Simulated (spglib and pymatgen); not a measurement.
DyAsPd in Pnma

Space group Pnma (No. 62); a = 7.059 Å, b = 4.116 Å, c = 7.903 Å, α = β = γ = 90.00°

```csv
atom,site,symmetry,x,y,z
Dy,4c,.m.,0.0311,0.2500,0.1930
As,4c,.m.,0.2471,0.2500,0.8805
Pd,4c,.m.,0.1438,0.2500,0.5632
```

All Dy atoms are moved by 0.15 Å along [010], the rest is kept.

Question: What space group results, and how do the sites split?

Answer: Orthorhombic, point group mm2 (order 4, from 8), Pearson symbol oP12. Geometry alone; nothing is said of energy. Sites in one of the equivalent settings:

Space group Pna2₁ (No. 33); a = 7.0592 Å, b = 7.9028 Å, c = 4.1157 Å, α = β = γ = 90.00°

```csv
atom,site,symmetry,x,y,z
Dy,4a,1,0.0311,0.1930,0.2136
As,4a,1,0.2471,0.8805,0.2500
Pd,4a,1,0.1438,0.5632,0.2500
```

Structure: Materials Project mp-1102068, relaxed with DFT. Analysis: spglib and pymatgen, 0.01 Å.
